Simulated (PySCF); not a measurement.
Gas-phase reaction: AlF₃ + NH₃ → AlF₃.NH₃

Method: PySCF energies plus ideal-gas RRHO corrections (1 bar). † marks an energy on the PBE0/def2-TZVP geometry and frequencies; other levels use their own. MP2 and CCSD(T) freeze the core. All species are closed-shell singlets. Adducts (AlF₃.NH₃) have no counterpoise correction, and HF, PBE, BLYP, B3LYP and PBE0 lack dispersion. AlF₃.NH₃: computed as isolated molecules; such fragments, hydroxides, amides, oligomers or adducts are transient or little studied in the gas. MP2 isn't extrapolated to the basis-set limit; its ΔH°(298 K) is -186.9 kJ in def2-SVP and -161.8 kJ in def2-TZVPP. CCSD(T) isn't extrapolated to the basis-set limit; its ΔH°(298 K) is -186.4 kJ in def2-SVP and -163.6 kJ in def2-TZVPP. The harmonic model lacks anharmonicity and excited electronic states, which grow with temperature; levels with a mode under 35 cm⁻¹ are left out. Soft modes under 120 cm⁻¹ make the harmonic entropy rough for AlF₃.NH₃.

| level | ΔE electronic, kJ | ΔH°(298 K), kJ | ΔS°(298 K), J/K | ΔG°(800 K), kJ |
|---|---|---|---|---|
| CCSD(T)/def2-TZVPP† | -173 | -164 | -119 | -71 |
| M06-2X/def2-TZVP† | -190 | -180 | -119 | -88 |
| MP2/def2-SVP† | -197 | -187 | -119 | -94 |
| PBE0/def2-TZVP | -175 | -165 | -119 | -73 |
| ωB97X-V/def2-TZVP† | -179 | -169 | -119 | -77 |
ΔH° is lowest at MP2/def2-SVP† and highest at CCSD(T)/def2-TZVPP†. No reference value is set beside these.
